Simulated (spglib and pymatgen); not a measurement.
Space group R-3m, hexagonal axes (No. 166); a = b = 6.1289 Å, c = 21.0091 Å, α = β = 90.00°, γ = 120.00°

```
atom  site  symmetry       x       y       z
----  ----  --------  ------  ------  ------
Ho      3a       -3m  0.0000  0.0000  0.0000
Ho      6c        3m  0.0000  0.0000  0.2182
Al      9e      .2/m  0.0000  0.5000  0.0000
Al     18h        .m  0.1864  0.3727  0.1105
```

Q: How many optical modes are there at Γ, of which symmetry, and which show in IR and Raman spectra?

A: Point group -3m, 12 atoms in the primitive cell, 36 modes. Γ = 3A1g + A2g + 4Eg + 2A1u + 6A2u + 8Eu. Acoustic: A2u + Eu. IR active: 5A2u + 7Eu. Raman active: 3A1g + 4Eg. Silent: A2g + 2A1u. (Labels as in phonopy's character tables, standard setting.)

Q: Can this crystal be polar, piezoelectric or chiral, and how many independent tensor components has it?

A: 
```
Item                                                                                                  Result
------------------------  ----------------------------------------------------------------------------------
Point group                                                                                              -3m
Centre of inversion                                                                                      yes
Chiral (Sohncke) group                                                                                    no
Spontaneous polarisation                                                                           forbidden
Dielectric tensor                                                      2 independent; non-zero ε11, ε22, ε33
Piezoelectric tensor                                                                                all zero
Elastic tensor            6 independent; non-zero C11, C12, C13, C14, C22, C23, C24, C33, C44, C55, C56, C66
```

(Cartesian frame: a along x, b in the xy plane; Voigt indices.)

Structure: Materials Project mp-1102065, relaxed with DFT. Worked out with spglib and pymatgen to 0.01 Å.
